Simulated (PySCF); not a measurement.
C₃H₆O₂Si, SMILES C[C@H]1O[SiH2]C1=O.

Geometry: PBE0-D3(BJ)/def2-SVP. The structure was generated by enumeration; whether it is a known compound was not checked.

Two levels are set side by side: PBE/def2-TZVP (PySCF) and HF/def2-TZVP (PySCF). Same geometry, gas phase. Differences are taken from unrounded values.

```tsv
quantity	HF
orbital gap (eV)	12.52
highest occupied level (eV)	-10.15
lowest empty level (eV)	2.36
dipole moment (D)	1.50
mean polarisability (bohr³)	60.1
```

**Question.** What does PBE give, and how far is it from HF? (The exact figures need the calculation; the answer reports its results.)

**Answer.** 
```
quantity                       PBE  PBE minus HF
---------------------------  -----  ------------
orbital gap (eV)              2.86         -9.66
highest occupied level (eV)  -5.61          4.54
lowest empty level (eV)      -2.75         -5.12
dipole moment (D)             0.93         -0.57
mean polarisability (bohr³)   69.1           9.0
```

PBE's occupied levels lie high since its potential decays too fast outside the molecule; exact exchange lowers them and widens the gap. PBE's more diffuse valence density responds more strongly to a field. Differences between two approximate levels are no errors against the true value.

Rough cost on one machine, each run with all the roots and properties that it gave: HF against PBE about 1/3.
